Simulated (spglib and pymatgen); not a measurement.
```
CELL_PARAMETERS angstrom
      2.12772    -5.09603     0.00000
      2.12772     5.09603     0.00000
      0.00000     0.00000    14.01046
ATOMIC_POSITIONS crystal
  Lu 0.41549 0.58451 0.88990
  Lu 0.58451 0.41549 0.11010
  Lu 0.58451 0.41549 0.38990
  Lu 0.41549 0.58451 0.61010
  Lu 0.85601 0.14399 0.25000
  Lu 0.14399 0.85601 0.75000
  Ge 0.87792 0.12208 0.03531
  Ge 0.12208 0.87792 0.96469
  Ge 0.12208 0.87792 0.53531
  Ge 0.87792 0.12208 0.46469
  Ge 0.84781 0.15219 0.75000
  Ge 0.15219 0.84781 0.25000
  Ir 0.30024 0.69976 0.10309
  Ir 0.69976 0.30024 0.89691
  Ir 0.69976 0.30024 0.60309
  Ir 0.30024 0.69976 0.39691
```

Problem. Give it as an XYZ file.

Solution. 
```xyz
16
Lattice="2.1277 -5.0960 0.0000 2.1277 5.0960 0.0000 0.0000 0.0000 14.0105" Properties=species:S:1:pos:R:3 pbc="T T T"
Lu     2.1277     0.8613    12.4679
Lu     2.1277    -0.8613     1.5426
Lu     2.1277    -0.8613     5.4627
Lu     2.1277     0.8613     8.5478
Lu     2.1277    -3.6285     3.5026
Lu     2.1277     3.6285    10.5078
Ge     2.1277    -3.8518     0.4947
Ge     2.1277     3.8518    13.5158
Ge     2.1277     3.8518     7.4999
Ge     2.1277    -3.8518     6.5105
Ge     2.1277    -3.5449    10.5078
Ge     2.1277     3.5449     3.5026
Ir     2.1277     2.0360     1.4443
Ir     2.1277    -2.0360    12.5661
Ir     2.1277    -2.0360     8.4496
Ir     2.1277     2.0360     5.5609
```

Structure: Materials Project mp-30235, relaxed with DFT. Analysis: spglib and pymatgen, 0.01 Å.
